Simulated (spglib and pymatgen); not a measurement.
Space group P2₁/m (No. 11); a = 5.3925 Å, b = 6.7949 Å, c = 9.1408 Å, α = γ = 90.00°, β = 92.19°

| atom | site | symmetry | x | y | z |
|---|---|---|---|---|---|
| Na | 4f | 1 | 0.7690 | 0.0000 | 0.2257 |
| Mn | 2e | m | 0.2217 | 0.7500 | 0.3499 |
| As | 2e | m | 0.2926 | 0.2500 | 0.4268 |
| C | 2e | m | 0.2804 | 0.7500 | 0.0744 |
| O | 2e | m | 0.7265 | 0.2500 | 0.0630 |
| O | 2e | m | 0.0705 | 0.7500 | 0.1476 |
| O | 2e | m | 0.4794 | 0.7500 | 0.1587 |
| O | 4f | 1 | 0.2087 | 0.0487 | 0.3237 |
| O | 2e | m | 0.1625 | 0.2500 | 0.5942 |
| O | 2e | m | 0.6167 | 0.2500 | 0.4537 |

Compute the powder pattern for Cu Kα radiation (λ = 1.54184 Å).

Simulated powder pattern, Cu Kα, λ = 1.54184 Å (kinematic, ideal powder, no thermal factors, no anomalous dispersion; the 30 strongest lines at most, above 1 %, up to 2θ = 90°):

```
2θ (°)  I/Imax (%)                hkl
------  ----------  -----------------
9.68           100              (001)
16.26          9.4              (011)
18.80           11           (-1 0 1)
19.44          5.2              (101)
22.94          8.2           (-1 1 1)
23.47           31        (111)+(012)
25.07           33           (-1 0 2)
26.05          9.9              (102)
26.23           27              (020)
28.02           13              (021)
29.23          9.8              (112)
32.47           16           (-1 2 1)
32.86           26        (022)+(121)
33.24           11           (-1 0 3)
33.25           24              (200)
34.34          5.2           (-2 0 1)
36.91          7.4              (113)
43.72          4.1           (-2 2 1)
48.00          6.9              (024)
48.02          8.9              (222)
48.19          4.4              (132)
51.82          7.8              (015)
53.59          5.1        (133)+(105)
53.98           11              (040)
54.15          7.6           (-3 0 2)
58.67          5.1  (-3 2 1)+(-3 0 3)
60.41          4.0           (-1 4 2)
62.55          4.9              (313)
64.89          4.9              (240)
65.66          4.4              (035)
```

Coordinates from mp-773119 of the Materials Project (computed, not measured). (spglib and pymatgen; tolerance 0.01 Å.)
